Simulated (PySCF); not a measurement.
Gas-phase reaction: 4 SbBr3 = Sb4 + 6 Br2

Computed with PySCF (xtb for GFN2) and rigid-rotor harmonic-oscillator thermochemistry at 1 bar. † marks an energy on the PBE0/def2-TZVP geometry and frequencies; other levels use their own. MP2 and CCSD(T) freeze the core. All species are closed-shell singlets. B3LYP is the form with VWN-RPA correlation. Sb: scalar-relativistic def2 core potential, no spin-orbit coupling. Br: all electrons, no relativistic terms. MP2 isn't extrapolated to the basis-set limit. CCSD(T) isn't extrapolated to the basis-set limit.

```tsv
level	ΔH°(298 K), kJ
B3LYP/def2-TZVP†	1156
CCSD(T)/def2-SVP†	1097
CCSD(T)/def2-TZVPP†	(withheld)
GFN2-xTB	(withheld)
MP2/def2-SVP†	(withheld)
PBE/def2-TZVP†	1134
PBE0/def2-QZVP†	1158
ωB97M-V/def2-TZVP†	(withheld)
ωB97X-V/def2-TZVP†	1211
```

Q: Fill in the missing entries.

A: 
- CCSD(T)/def2-TZVPP†, ΔH°(298 K), kJ: 1110
- GFN2-xTB, ΔH°(298 K), kJ: 1308
- MP2/def2-SVP†, ΔH°(298 K), kJ: 1140
- ωB97M-V/def2-TZVP†, ΔH°(298 K), kJ: 1193
